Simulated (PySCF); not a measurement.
Gas-phase reaction: SnH₂ + 2 O ⇌ Sn(OH)₂

Computed with PySCF (xtb for GFN2) and rigid-rotor harmonic-oscillator thermochemistry at 1 bar. † marks an energy on the PBE0/def2-TZVP geometry and frequencies; other levels use their own. MP2 and CCSD(T) freeze the core. Open shells (unrestricted): O (multiplicity 3, electronic degeneracy 9); the rest are closed-shell singlets. GFN2 has no spin-polarisation term. Spin-orbit splitting is ignored; it lowers the true energy and changes the entropy of O. Sn: scalar-relativistic def2 core potential, no spin-orbit coupling. SnH₂, Sn(OH)₂: computed as isolated molecules; such fragments, hydroxides, amides, oligomers or adducts are transient or little studied in the gas. MP2 isn't extrapolated to the basis-set limit; its ΔH°(298 K) is -1059.1 kJ in def2-SVP and -1167.5 kJ in def2-TZVPP. CCSD(T) isn't extrapolated to the basis-set limit; its ΔH°(298 K) is -975.6 kJ in def2-SVP and -1072.1 kJ in def2-TZVPP. The harmonic model lacks anharmonicity and excited electronic states, which grow with temperature; levels with a mode under 35 cm⁻¹ are left out. Internal rotation in Sn(OH)₂ is treated as a harmonic vibration of one conformer, which makes the entropy rough.

| level | ΔE electronic, kJ | ΔH°(298 K), kJ | ΔS°(298 K), J/K | ΔG°(800 K), kJ |
|---|---|---|---|---|
| BLYP/def2-TZVP† | -1157 | -1123 | -258 | -916 |
| CCSD(T)/def2-SVP† | -1009 | -976 | -258 | -768 |
| GFN2-xTB | -1761 | -1730 | -248 | -1531 |
| HF/def2-TZVP† | -670 | -636 | -258 | -429 |
| MP2/def2-SVP† | -1093 | -1059 | -258 | -852 |
| MP2/def2-TZVPP† | -1201 | -1168 | -258 | -960 |
| PBE0/def2-QZVP† | -1136 | -1102 | -258 | -895 |
| PBE0/def2-SVP† | -1084 | -1050 | -258 | -843 |
| PBE0/def2-TZVP | -1120 | -1087 | -258 | -879 |
| r2SCAN/def2-TZVP† | -1150 | -1117 | -258 | -909 |
ΔH° is lowest at GFN2-xTB and highest at HF/def2-TZVP†. No reference value is set beside these.
